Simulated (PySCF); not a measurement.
Calculation: PySCF 2.14.0 with B3LYP-D3(BJ)/def2-TZVP. Gas-phase values, no solvent. B3LYP has the VWN-RPA correlation part, as in Gaussian. 

Reference species (SMILES): `F[CH]F` (neutral, multiplicity 2).

The dipole moment is 1.37 D and the highest occupied spin orbital comes out as -6.66 eV.

Changed species: `[AlH2]` (radical fragment; the reference has radical fragment).

Question: Predict the effect on the dipole moment and highest occupied spin orbital.

Answer: the dipole moment drops by 0.87 D, to 0.50 D; the highest occupied spin orbital rises by 1.28 eV, to -5.38 eV.
